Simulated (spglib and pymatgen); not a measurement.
Space group Pm-3m (No. 221); a = 6.3892 Å, b = 6.3892 Å, c = 6.3892 Å, α = 90.00°, β = 90.00°, γ = 90.00°

| atom | site | symmetry | x | y | z |
|---|---|---|---|---|---|
| Y | 3c | 4/mm.m | 0.0000 | 0.5000 | 0.5000 |
| Ga | 1b | m-3m | 0.5000 | 0.5000 | 0.5000 |
| Ga | 8g | .3m | 0.2083 | 0.2083 | 0.2083 |
| Ru | 3d | 4/mm.m | 0.0000 | 0.0000 | 0.5000 |

The cell is strained by -3 % along [001]; perpendicular directions and fractional coordinates are kept.

Problem. Give the symmetry of the changed crystal and its independent sites.

Solution. Tetragonal, point group 4/mmm (order 16, from 48), Pearson symbol tP15. (No energy is implied.) Sites in one of the equivalent settings:

Space group P4/mmm (No. 123); a = 6.3892 Å, b = 6.3892 Å, c = 6.1976 Å, α = 90.00°, β = 90.00°, γ = 90.00°

```tsv
atom	site	symmetry	x	y	z
Y	1c	4/mmm	0.5000	0.5000	0.0000
Y	2e	mmm.	0.0000	0.5000	0.5000
Ga	1d	4/mmm	0.5000	0.5000	0.5000
Ga	8r	..m	0.2083	0.2083	0.2083
Ru	1b	4/mmm	0.0000	0.0000	0.5000
Ru	2f	mmm.	0.0000	0.5000	0.0000
```

Structure: Materials Project mp-1104503, relaxed with DFT. (spglib and pymatgen; tolerance 0.01 Å.)
